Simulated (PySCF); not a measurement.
Gas-phase reaction: Zn(OH)2 + 2 F + O2 = ZnF2 + 2 HO2

Energies from PySCF, thermal terms from the rigid-rotor harmonic-oscillator model, ideal gas at 1 bar. † marks an energy on the PBE0/def2-TZVP geometry and frequencies. CCSD(T) freezes the core. Open shells (unrestricted): F (multiplicity 2), O2 (multiplicity 3), HO2 (multiplicity 2); the rest are closed-shell singlets. Spin-orbit splitting is ignored; it lowers the true energy and changes the entropy of F. Zn: all electrons, no relativistic terms. Zn(OH)2: computed as isolated molecules; such fragments, hydroxides, amides, oligomers or adducts are transient or little studied in the gas. CCSD(T) isn't extrapolated to the basis-set limit.

```csv
level,"ΔH°(298 K), kJ"
BLYP/def2-TZVP†,___
CCSD(T)/def2-SVP†,-213
HF/def2-TZVP†,___
PBE/def2-TZVP†,-310
PBE0/def2-SVP†,___
ωB97X-V/def2-TZVP†,-263
```

Task: Complete the blanks.

Result: 
- BLYP/def2-TZVP†, ΔH°(298 K), kJ: -297
- HF/def2-TZVP†, ΔH°(298 K), kJ: -47
- PBE0/def2-SVP†, ΔH°(298 K), kJ: -257
